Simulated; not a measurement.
DFT, PBE, plane waves, the program's default PAW files: Cu(100) slab of 4 layers, 2x2, C adatom, atoms displaced (Cu16C), unrelaxed, 17 atoms. Basis and mesh were picked for this test and aren't claimed converged.

| Property | Result |
|---|---|
| cell | 5.11, 5.11, 17.02 Å; 90, 90, 90° |
| distance to the nearest atom | 2.03 to 2.53 Å |
| task | single point |
| k mesh | 6×6×1 |
| hamiltonian.xc | pbe |
| kind of files | paw |
| scf.occupations.method | fermi_dirac |
| scf.occupations.width | 0.1 eV |
| scf.initial_density.chi_scale | 0.1 |
| output.forces | true |
| binding of workers (--pin) | off |
| k-point pools (--kpoint-pools) | 1 |
| memory maximum (--max-ram) | 8GiB |
| accuracy | medium (default) |
| basis.precision | auto (default) |
| basis.xc_grid | 2 (default) |
| scf.eigensolver.kind | auto (default) |
| scf.convergence.dr2_threshold | 1e-07 (default) |
| scf.lower_state_search | light (default) |
| k-points after symmetry | 20 |
| bands at the start | 171 |
| electrons | 308 |
| plane waves at Γ | 8657 |
| cutoff (eV) | 420 |
| FFT grid | 36×36×120 |
| symmetry operations | 1 |

One run each.

All on 4 threads. Base settings, kept where nothing else is said: scf.mixing.algorithm = auto (default), scf.mixing.preconditioner = auto (default) (scf.mixing.beta not set). The settings tried:
- scf.mixing.algorithm = broyden, scf.mixing.beta = 0.1
- scf.mixing.algorithm = broyden, scf.mixing.preconditioner = kerker
- scf.mixing.preconditioner = local_kerker
- scf.mixing.preconditioner = kerker
- the base settings
- scf.mixing.algorithm = msr1
- scf.mixing.preconditioner = ldos
- scf.mixing.algorithm = anderson
- scf.mixing.preconditioner = kerker_dos
- scf.mixing.algorithm = broyden, scf.mixing.preconditioner = none
- scf.mixing.algorithm = broyden
- scf.mixing.preconditioner = none

Task: Name the extremes by SCF iterations: fewest, most, and any that don't converge.

Result: Fewest SCF iterations: the base settings (17); scf.mixing.algorithm = msr1 (17); scf.mixing.preconditioner = ldos (17). Most among those that reach the base run's result: scf.mixing.preconditioner = kerker (57); scf.mixing.algorithm = broyden, scf.mixing.preconditioner = kerker (53). All converged. In the base run the program took: scf.mixing.algorithm MSR1, scf.mixing.preconditioner LDOS, scf.eigensolver.kind band_cg, --slots 4.

| setting | SCF iterations | applications of H to a band | end |
|---|---|---|---|
| the base settings | 17 | 114984 | converged |
| scf.mixing.algorithm = msr1 | 17 | 114984 | converged |
| scf.mixing.preconditioner = ldos | 17 | 114984 | converged |
| scf.mixing.preconditioner = local_kerker | 21 | 126439 | converged |
| scf.mixing.algorithm = broyden | 23 | 162366 | converged |
| scf.mixing.algorithm = anderson | 24 | 169152 | converged |
| scf.mixing.algorithm = broyden, scf.mixing.preconditioner = none | 24 | 233151 | converged |
| scf.mixing.preconditioner = none | 25 | 225133 | converged |
| scf.mixing.algorithm = broyden, scf.mixing.beta = 0.1 | 26 | 149348 | converged |
| scf.mixing.preconditioner = kerker_dos | 42 | 228697 | converged |
| scf.mixing.algorithm = broyden, scf.mixing.preconditioner = kerker | 53 | 284088 | converged |
| scf.mixing.preconditioner = kerker | 57 | 299015 | converged |

11 planned settings were not run, for want of time.

Keys are those of the program.
